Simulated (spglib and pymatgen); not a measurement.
```cif
data_O20Rb4Ta4Ti4
_chemical_formula_sum 'Rb4 Ti4 Ta4 O20'
_space_group_name_H-M_alt 'Pnma'
_space_group_IT_number 62
_space_group_name_Hall '-P 2ac 2n'
_cell_length_a 6.54656
_cell_length_b 3.84145
_cell_length_c 19.32636
_cell_angle_alpha 90.000
_cell_angle_beta 90.000
_cell_angle_gamma 90.000
loop_
_atom_site_label
_atom_site_type_symbol
_atom_site_symmetry_multiplicity
_atom_site_Wyckoff_symbol
_atom_site_fract_x
_atom_site_fract_y
_atom_site_fract_z
_atom_site_occupancy
Rb1 Rb 4 c 0.20350 0.75000 0.19590 1
Ti1 Ti 4 c 0.31440 0.25000 0.03370 1
Ta1 Ta 4 c 0.26920 0.25000 0.39530 1
O1 O 4 c 0.06470 0.25000 0.07230 1
O2 O 4 c 0.46480 0.25000 0.11480 1
O3 O 4 c 0.23790 0.25000 0.92290 1
O4 O 4 c 0.15030 0.25000 0.50880 1
O5 O 4 c 0.32800 0.25000 0.30360 1
```

Question: How many optical modes are there at Γ, of which symmetry, and which show in IR and Raman spectra?

Answer: Point group mmm, 32 atoms in the primitive cell, 96 modes. Γ = 16Ag + 8B1g + 16B2g + 8B3g + 8Au + 16B1u + 8B2u + 16B3u. Acoustic: B1u + B2u + B3u. IR active: 15B1u + 7B2u + 15B3u. Raman active: 16Ag + 8B1g + 16B2g + 8B3g. Silent: 8Au. (Labels as in phonopy's character tables, standard setting.)

Question: Which tensor components does the point group allow?

Answer: 
| Property | Result |
|---|---|
| Point group | mmm |
| Centre of inversion | yes |
| Chiral (Sohncke) group | no |
| Spontaneous polarisation | forbidden |
| Dielectric tensor | 3 independent; non-zero ε11, ε22, ε33 |
| Piezoelectric tensor | all zero |
| Elastic tensor | 9 independent; non-zero C11, C12, C13, C22, C23, C33, C44, C55, C66 |

(Cartesian frame: a along x, b in the xy plane; Voigt indices.)

Structure: Materials Project mp-1219631, relaxed with DFT. Worked out with spglib and pymatgen to 0.01 Å.
